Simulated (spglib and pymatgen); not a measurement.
Y$_{2}$(InSn)$_{3}$: a form to analyse

```cif
data_In3Sn3Y2
_chemical_formula_sum 'Y2 In3 Sn3'
_space_group_name_H-M_alt 'Pmmm'
_space_group_IT_number 47
_space_group_name_Hall '-P 2 2'
_cell_length_a 4.69257
_cell_length_b 4.69948
_cell_length_c 9.37640
_cell_angle_alpha 90.000
_cell_angle_beta 90.000
_cell_angle_gamma 90.000
loop_
_atom_site_label
_atom_site_type_symbol
_atom_site_symmetry_multiplicity
_atom_site_Wyckoff_symbol
_atom_site_fract_x
_atom_site_fract_y
_atom_site_fract_z
_atom_site_occupancy
Y1 Y 2 q 0.00000 0.00000 0.24797 1
In1 In 2 t 0.50000 0.50000 0.25096 1
In2 In 1 g 0.00000 0.50000 0.50000 1
Sn1 Sn 1 e 0.00000 0.50000 0.00000 1
Sn2 Sn 1 d 0.50000 0.00000 0.50000 1
Sn3 Sn 1 b 0.50000 0.00000 0.00000 1
```

Question: Which lines does a powder of this crystal give with Cu Kα radiation (λ = 1.54184 Å)?

Answer: Simulated powder pattern, Cu Kα, λ = 1.54184 Å (kinematic, ideal powder, no thermal factors, no anomalous dispersion; the 30 strongest lines at most, above 1 %, up to 2θ = 90°):

| 2θ (°) | I/Imax (%) | hkl |
|---|---|---|
| 33.06 | 100 | (112) |
| 38.31 | 17 | (020) |
| 38.36 | 17 | (200) |
| 38.40 | 17 | (004) |
| 55.33 | 11 | (220) |
| 55.36 | 11 | (024) |
| 55.41 | 11 | (204) |
| 65.95 | 13 | (132) |
| 66.03 | 13 | (312) |
| 66.08 | 13 | (116) |
| 69.36 | 11 | (224) |
| 82.02 | 1.8 | (040) |
| 82.16 | 1.8 | (400) |
| 82.26 | 1.7 | (008) |

Structure: Materials Project mp-1216238, relaxed with DFT. (spglib and pymatgen; tolerance 0.01 Å.)
